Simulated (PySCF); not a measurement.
Ligand exchange on a metal centre used in film growth or etching (Ti Br-H). All species are isolated molecules in the gas phase.

The HOMO–LUMO gap from two functionals at the same geometries (TPSS-D3(BJ)/def2-SVP), both in PySCF: PBE-D3(BJ)/def2-TZVP and TPSSh-D3(BJ)/def2-TZVP. 

```tsv
species	TPSSh-D3(BJ)/def2-TZVP (eV)
0 of 4 Br replaced by H	3.89
1 of 4 Br replaced by H	4.15
2 of 4 Br replaced by H ([Ti(Br)2(H)2])	4.49
3 of 4 Br replaced by H ([Ti(Br)(H)3])	4.61
4 of 4 Br replaced by H ([Ti(H)4])	4.64
```

Task: What does PBE-D3(BJ)/def2-TZVP give for each?

Result: 
- 0 of 4 Br replaced by H: 3.01
- 1 of 4 Br replaced by H: 3.16
- 2 of 4 Br replaced by H ([Ti(Br)2(H)2]): 3.11
- 3 of 4 Br replaced by H ([Ti(Br)(H)3]): 3.15
- 4 of 4 Br replaced by H ([Ti(H)4]): 3.12
Over these rows, drawn at random from the members with no instability flagged (it was tested for open shells, ions and some series alone), PBE minus TPSSh-D3(BJ): mean -1.25 eV, from -1.53 eV to -0.88 eV.
